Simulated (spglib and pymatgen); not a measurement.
Film: NaHo(Pd3O4)2, Pm-3 (No. 200), a = b = c = 5.7510 Å, α = β = γ = 90.00°.

Substrate: MgO, Fm-3m (No. 225), a = b = c = 4.1940 Å, α = β = γ = 90.00°; face (110).

Question: Find a small coincidence cell for low-index faces of NaHo(Pd3O4)2 on MgO (110), and its misfit.

Answer: Several could match; the one computed here: lattice matching after Zur and McGill, cells up to 250 Å², about 3 % in length and 1 % in angle, strain as put on the film; geometry alone, chemistry at the interface ignored.

```csv
film face,film meshes,substrate meshes,area (Å²),side 1 (Å),side 2 (Å),angle (°),strain 1 (%),strain 2 (%)
(001),none,–,–,–,–,–,–,–
(110),3,11,136.8,9.84,13.91,90.0,-1.3,-1.3
(111),none,–,–,–,–,–,–,–
(211),3,19,236.3,12.58,18.99,81.5,-2.2,-0.4
```

MgO: The structure is the DFT-relaxed one (GGA, GGA+U or r2SCAN) of Materials Project entry mp-1265.

The structure is the DFT-relaxed one (GGA, GGA+U or r2SCAN) of Materials Project entry mp-1209969. (spglib and pymatgen; tolerance 0.01 Å.)
